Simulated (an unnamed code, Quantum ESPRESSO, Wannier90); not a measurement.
# Ballistic channels from Wannier functions: straight chain of alternating Au and S, spacing 2.30 Å, part 4 of 5

Aim: a Wannier model and the conductance steps that follow from it, for this wire: straight chain of alternating Au and S, spacing 2.30 Å.

Quantum ESPRESSO 7.5 and Wannier90 3.1.0; plane-wave DFT, PBE, GBRV ultrasoft pseudopotentials; cross-check by the unnamed code with PAW datasets.

So far. Step 2 (SCF with pw.x): The run needed 10 iterations to bring the estimated error under 1e-07 Ry. Step 6 (Localisation, bands and conductance): Bands and channels are those of the Wannier model: bands that were not projected, and all outside the frozen window, are missing or only approximate.

### 9. Localisation, bands and conductance, with dis_froz_max − E_F = 0.0

Level of this step: maximally localised Wannier functions and ballistic conductance; plane-wave DFT, PBE, GBRV ultrasoft pseudopotentials (Wannier90).

How much does a setting matter? One run is repeated with a change.

wan_w.win reads:

```
num_wann = 10
num_bands = 24
num_iter = 200
num_print_cycles = 20
conv_tol = 1e-8
conv_window = 5
guiding_centres = true
dis_num_iter = 1500
dis_conv_tol = 1e-8
dis_win_min = -14.9433
dis_win_max = 5.0567
dis_froz_max = -3.9433
search_shells = 120
fermi_energy = -3.9433

transport = true
transport_mode = bulk
one_dim_axis = z
dist_cutoff = 18.27
dist_cutoff_mode = one_dim
tran_win_min = -4.0
tran_win_max = 2.0
tran_energy_step = 0.02

bands_plot = true
bands_num_points = 96
begin kpoint_path
G 0.0 0.0 0.0 Z 0.0 0.0 0.5
end kpoint_path

begin projections
Au:s;d
S:s;p
end projections

begin unit_cell_cart
ang
  8.0000000000 0.0000000000 0.0000000000
  0.0000000000 8.0000000000 0.0000000000
  0.0000000000 0.0000000000 4.5928000000
end unit_cell_cart

begin atoms_frac
  Au 0.0000000000 0.0000000000 0.0000000000
  S  0.0000000000 0.0000000000 0.5000000000
end atoms_frac

mp_grid = 1 1 8
begin kpoints
  0.0 0.0 0.0000000000
  0.0 0.0 0.1250000000
  0.0 0.0 0.2500000000
  0.0 0.0 0.3750000000
  0.0 0.0 0.5000000000
  0.0 0.0 0.6250000000
  0.0 0.0 0.7500000000
  0.0 0.0 0.8750000000
end kpoints
```

On the command line:

```sh
$ OMP_NUM_THREADS=1 wannier90.x wan_w > wan_w.run.log
```

The log of the run:

```text
[banner, memory and clock lines left out]
+---------------------------------------------------+
             |                                                   |
             |                   WANNIER90                       |
             |                                                   |
             +---------------------------------------------------+
             |                                                   |
             |        Welcome to the Maximally-Localized         |
             |        Generalized Wannier Functions code         |
             |                             |
             |                                                   |
             |                                                   |
             |  Wannier90 Developer Group:                       |
             |    Giovanni Pizzi    (EPFL)                       |
             |    Valerio Vitale    (Cambridge)                  |
             |    David Vanderbilt  (Rutgers University)         |
             |    Nicola Marzari    (EPFL)                       |
             |    Ivo Souza         (Universidad del Pais Vasco) |
             |    Arash A. Mostofi  (Imperial College London)    |
             |    Jonathan R. Yates (University of Oxford)       |
             |                                                   |
             |  For the full list of Wannier90 3.x authors,      |
             |  please check the code documentation and the      |
             |  README on the GitHub page of the code            |
             |                                                   |
             |                                                   |
             |                                                   |
             |  [ref] "Wannier90 as a community code:            |
             |        new features and applications",            |
             |        165902 (2020).                             |
             |            |
             |                                                   |
             |  in any publications arising from the use of      |
             |                                                   |
             |  [ref] "Maximally Localized Generalised Wannier   |
             |         Functions for Composite Energy Bands"     |
             |         N. Marzari and D. Vanderbilt              |
             |         Phys. Rev. B 56 12847 (1997)              |
             |                                                   |
             |  [ref] "Maximally Localized Wannier Functions     |
             |         for Entangled Energy Bands"               |
             |         I. Souza, N. Marzari and D. Vanderbilt    |
             |         Phys. Rev. B 65 035109 (2001)             |
             |                                                   |
             |                                                   |
             | Copyright (c) 1996-2020                           |
             |        The Wannier90 Developer Group and          |
             |        individual contributors                    |
             |                                                   |
             |      Release: 3.1.0        5th March    2020      |
             |                                                   |
             | This program is free software; you can            |
             | redistribute it and/or modify it under the terms  |
             | of the GNU General Public License as published by |
             | the Free Software Foundation; either version 2 of |
             | the License, or (at your option) any later version|
             |                                                   |
             | This program is distributed in the hope that it   |
             | will be useful, but WITHOUT ANY WARRANTY; without |
             | even the implied warranty of MERCHANTABILITY or   |
             | FITNESS FOR A PARTICULAR PURPOSE. See the GNU     |
             | General Public License for more details.          |
             |                                                   |
             | You should have received a copy of the GNU General|
             | Public License along with this program; if not,   |
             | write to the Free Software Foundation, Inc.,      |
             | 675 Mass Ave, Cambridge, MA 02139, USA.           |
             |                                                   |
             +---------------------------------------------------+
[date or host left out]
             +---------------------------------------------------+

 ******************************************************************************
 * -> Using CODATA 2006 constant values                                       *
 *    (                      *
 * -> Using Bohr value from CODATA                                            *
 ******************************************************************************

 Running in serial (with parallel executable)

                                    ------
                                    SYSTEM
                                    ------

                              Lattice Vectors (Ang)
                    a_1     8.000000   0.000000   0.000000
                    a_2     0.000000   8.000000   0.000000
                    a_3     0.000000   0.000000   4.592800

                   Unit Cell Volume:     293.93920  (Ang^3)

                        Reciprocal-Space Vectors (Ang^-1)
                    b_1     0.785398   0.000000   0.000000
                    b_2     0.000000   0.785398   0.000000
                    b_3     0.000000   0.000000   1.368051

 *----------------------------------------------------------------------------*
 |   Site       Fractional Coordinate          Cartesian Coordinate (Ang)     |
 +----------------------------------------------------------------------------+
 | Au   1   0.00000   0.00000   0.00000   |    0.00000   0.00000   0.00000    |
 | S    1   0.00000   0.00000   0.50000   |    0.00000   0.00000   2.29640    |
 *----------------------------------------------------------------------------*
                                ------------
                                K-POINT GRID
                                ------------

             Grid size =  1 x  1 x  8      Total points =    8

 *---------------------------------- MAIN ------------------------------------*
 |  Number of Wannier Functions               :                10             |
 |  Number of Objective Wannier Functions     :                10             |
 |  Number of input Bloch states              :                24             |
[...]
Sum of centres and spreads ( -0.000000,  0.000000,  9.185600 )    17.13345570

     20    -0.185E-04     0.0158458372       17.1334557011       0.07  <-- CONV
        O_D=      0.0000000 O_OD=      0.7215968 O_TOT=     17.1334557 <-- SPRD
 Delta: O_D=  0.2782285E-12 O_OD= -0.1848921E-04 O_TOT= -0.1848921E-04 <-- DLTA
 Cycle:     40
[...]
Sum of centres and spreads ( -0.000013,  0.000005,  9.185600 )    17.13318696

     40    -0.129E-04     0.0161163301       17.1331869628       0.08  <-- CONV
        O_D=      0.0000001 O_OD=      0.7213280 O_TOT=     17.1331870 <-- SPRD
 Delta: O_D= -0.1727429E-07 O_OD= -0.1290016E-04 O_TOT= -0.1291744E-04 <-- DLTA
 Cycle:     60
[...]
Sum of centres and spreads ( -0.000005,  0.000002,  9.185600 )    17.13294516

     60    -0.753E-05     0.0122277607       17.1329451630       0.09  <-- CONV
        O_D=      0.0000000 O_OD=      0.7210863 O_TOT=     17.1329452 <-- SPRD
 Delta: O_D= -0.1329252E-07 O_OD= -0.7518177E-05 O_TOT= -0.7531470E-05 <-- DLTA
 Cycle:     80
[...]
Sum of centres and spreads ( -0.000012,  0.000005,  9.185600 )    17.13273082

     80    -0.958E-05     0.0132092009       17.1327308153       0.10  <-- CONV
        O_D=      0.0000001 O_OD=      0.7208719 O_TOT=     17.1327308 <-- SPRD
 Delta: O_D=  0.1796234E-07 O_OD= -0.9595993E-05 O_TOT= -0.9578031E-05 <-- DLTA
 Cycle:    100
[...]
Sum of centres and spreads ( -0.000012,  0.000005,  9.185600 )    17.13253369

    100    -0.155E-04     0.0169854733       17.1325336862       0.11  <-- CONV
        O_D=      0.0000000 O_OD=      0.7206747 O_TOT=     17.1325337 <-- SPRD
 Delta: O_D= -0.3161079E-07 O_OD= -0.1548879E-04 O_TOT= -0.1552040E-04 <-- DLTA

 Writing checkpoint file wan_w.chk... done

 Cycle:    120
[...]
Sum of centres and spreads ( -0.000004,  0.000002,  9.185600 )    17.13235016

    120    -0.588E-05     0.0108776017       17.1323501562       0.13  <-- CONV
        O_D=      0.0000000 O_OD=      0.7204912 O_TOT=     17.1323502 <-- SPRD
 Delta: O_D= -0.1066842E-07 O_OD= -0.5866925E-05 O_TOT= -0.5877594E-05 <-- DLTA
 Cycle:    140
[...]
Sum of centres and spreads ( -0.000011,  0.000005,  9.185600 )    17.13218090

    140    -0.760E-05     0.0117312105       17.1321808974       0.14  <-- CONV
        O_D=      0.0000000 O_OD=      0.7203220 O_TOT=     17.1321809 <-- SPRD
 Delta: O_D=  0.1459778E-07 O_OD= -0.7614210E-05 O_TOT= -0.7599612E-05 <-- DLTA
 Cycle:    160
[...]
Sum of centres and spreads ( -0.000010,  0.000004,  9.185600 )    17.13202629

    160    -0.121E-04     0.0150072881       17.1320262932       0.15  <-- CONV
        O_D=      0.0000000 O_OD=      0.7201674 O_TOT=     17.1320263 <-- SPRD
 Delta: O_D= -0.2510497E-07 O_OD= -0.1211985E-04 O_TOT= -0.1214495E-04 <-- DLTA
 Cycle:    180
[...]
Sum of centres and spreads ( -0.000004,  0.000002,  9.185600 )    17.13188327

    180    -0.455E-05     0.0095854949       17.1318832664       0.16  <-- CONV
        O_D=      0.0000000 O_OD=      0.7200244 O_TOT=     17.1318833 <-- SPRD
 Delta: O_D= -0.8398359E-08 O_OD= -0.4542386E-05 O_TOT= -0.4550784E-05 <-- DLTA
 Cycle:    200
[...]
Sum of centres and spreads ( -0.000009,  0.000004,  9.185600 )    17.13175225

    200    -0.587E-05     0.0103069892       17.1317522504       0.17  <-- CONV
        O_D=      0.0000000 O_OD=      0.7198933 O_TOT=     17.1317523 <-- SPRD
 Delta: O_D=  0.1141775E-07 O_OD= -0.5884716E-05 O_TOT= -0.5873299E-05 <-- DLTA

 Writing checkpoint file wan_w.chk... done

 Final State
[...]
WF centre and spread    3  ( -0.000000, -0.000000, -0.000000 )     0.86867822
  WF centre and spread    4  (  0.000000,  0.000000, -0.000000 )     0.86867821
  WF centre and spread    5  (  0.000000, -0.000000, -0.000000 )     0.75280956
  WF centre and spread    6  ( -0.000000,  0.000000,  0.000000 )     0.76315942
  WF centre and spread    7  ( -0.000009,  0.000004,  2.296400 )     4.70248272
  WF centre and spread    8  (  0.000000,  0.000000,  2.296400 )     2.01790588
  WF centre and spread    9  (  0.000000,  0.000000,  2.296400 )     1.47087866
  WF centre and spread   10  (  0.000000, -0.000000,  2.296400 )     1.47087853
  Sum of centres and spreads ( -0.000009,  0.000004,  9.185600 )    17.13175225

         Spreads (Ang^2)       Omega I      =    16.411858906
        ================       Omega D      =     0.000000031
                               Omega OD     =     0.719893314
    Final Spread (Ang^2)       Omega Total  =    17.131752250

 Writing checkpoint file wan_w.chk... done

 *---------------------------------------------------------------------------*
 |                               PLOTTING                                    |
 *---------------------------------------------------------------------------*

 Translated centres
    translation centre in fractional coordinate:  0.000000  0.000000  0.250000
  WF centre     1  ( -0.000000,  0.000000,  0.000000 )
  WF centre     2  (  0.000000, -0.000000,  0.000000 )
  WF centre     3  ( -0.000000, -0.000000, -0.000000 )
  WF centre     4  (  0.000000,  0.000000, -0.000000 )
  WF centre     5  (  0.000000, -0.000000, -0.000000 )
  WF centre     6  ( -0.000000,  0.000000,  0.000000 )
  WF centre     7  ( -0.000009,  0.000004,  2.296400 )
  WF centre     8  (  0.000000,  0.000000,  2.296400 )
  WF centre     9  (  0.000000,  0.000000,  2.296400 )
  WF centre    10  (  0.000000, -0.000000,  2.296400 )

 Calculating interpolated band-structure

 *---------------------------------------------------------------------------*
 |                              TRANSPORT                                    |
 *---------------------------------------------------------------------------*

 Calculation of Quantum Conductance and DoS: bulk mode

 Maximum imaginary part of the real-space Hamiltonian:     0.000001

     Maximum real part of the real-space Hamiltonian at each lattice point
            Lattice point R           Max |H_ij(R)|
                  -5                     0.000000
                  -4                     0.013954
                  -3                     0.029172
                  -2                     0.136935
                  -1                     2.289327
                   0                     7.223471
                   1                     2.289327
                   2                     0.136935
                   3                     0.029172
                   4                     0.013954
                   5                     0.000000

 Number of unit cells inside the principal layer:     4
 Number of Wannier Functions inside the principal layer:    40

 Calculating quantum conductance and density of states... done

 All done: wannier90 exiting
[key lines of the parts left out:]
|  Fermi energy (eV)                         :            -3.943             |
```

The total spread is 17.1 against 17.1 Å². Between −2 and 1.5 eV the channel count differs from the first run's at 0 % of the energies, and at the Fermi level it is 2 against 2.

(Continued in part 5 of 5.)

[Logs are printed without paths, hosts, clocks, repeated set-up lines and the standing remarks that a program may print on its own settings, such as how far it seeks lower states.]

[Hosts, paths, dates, database ids (printed as entryN), source tags and the programs' standing remarks are cut or masked in the printed files.]

[Maps of the electrostatic potential energy from the unnamed code leave out the sawtooth potential of an applied field or a dipole correction, so their vacuum need not be flat; planar profiles and work functions include it.]
